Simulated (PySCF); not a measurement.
Gas-phase reaction: 3 GeS + 3 SO = 3 GeO + S₆

Method: PySCF energies plus ideal-gas RRHO corrections (1 bar). † marks an energy on the PBE0/def2-TZVP geometry and frequencies; other levels use their own. MP2 and CCSD(T) freeze the core. 6-31G* has spherical d functions here. Open shells (unrestricted): SO (multiplicity 3); the rest are closed-shell singlets. B3LYP is the form with VWN-RPA correlation. Ge: all electrons, no relativistic terms. MP2 isn't extrapolated to the basis-set limit; its ΔH°(298 K) is -280.4 kJ in def2-SVP and -394.8 kJ in def2-TZVPP. CCSD(T) isn't extrapolated to the basis-set limit. The harmonic model lacks anharmonicity and excited electronic states, which grow with temperature; levels with a mode under 35 cm⁻¹ are left out. Warning, large T1 diagnostic: GeO, GeS (CCSD(T)/def2-SVP†).

```csv
level,"ΔE electronic, kJ","ΔH°(298 K), kJ","ΔS°(298 K), J/K","ΔG°(1200 K), kJ"
B3LYP/6-31G*,-208,-202,-343,195
CCSD(T)/def2-SVP†,-227,-221,-348,182
M06-2X/def2-TZVP†,-323,-317,-348,86
MP2/def2-TZVPP†,-401,-395,-348,8
PBE0/def2-TZVP,-292,-286,-348,117
LDA/def2-TZVP†,-485,-479,-348,-76
ωB97X-V/def2-TZVP†,-330,-324,-348,79
```
ΔH° is lowest at LDA/def2-TZVP† and highest at B3LYP/6-31G*. No reference value is set beside these.
